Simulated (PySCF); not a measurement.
Gas-phase reaction: SnCl₄ + 3 SnH₂ + 3 H₂ = 4 SnH₃Cl

Energies from PySCF, thermal terms from the rigid-rotor harmonic-oscillator model, ideal gas at 1 bar. † marks an energy on the PBE0/def2-TZVP geometry and frequencies. All species are closed-shell singlets. Sn: scalar-relativistic def2 core potential, no spin-orbit coupling. SnH₂, SnH₃Cl: computed as isolated molecules; such fragments, hydroxides, amides, oligomers or adducts are transient or little studied in the gas. The harmonic model lacks anharmonicity and excited electronic states, which grow with temperature; levels with a mode under 35 cm⁻¹ are left out. Soft modes under 120 cm⁻¹ make the harmonic entropy rough for SnCl₄.

ΔH° and ΔS° at 298 K: HF/def2-TZVP† -295 kJ, -343 J/K; M06-2X/def2-TZVP† -265 kJ, -343 J/K; PBE0/def2-SVP† -307 kJ, -343 J/K.

Q: With the heat capacities included, give log10 K (1 bar) at 800, 1000, 1400, 1600, 1800 K from HF/def2-TZVP†, M06-2X/def2-TZVP†, PBE0/def2-SVP†.

A: 
```tsv
T (K)	HF/def2-TZVP†	M06-2X/def2-TZVP†	PBE0/def2-SVP†
800	0.8	-1.1	1.6
1000	-3.1	-4.7	-2.4
1400	-7.4	-8.5	-7.0
1600	-8.7	-9.7	-8.3
1800	-9.7	-10.6	-9.4
```
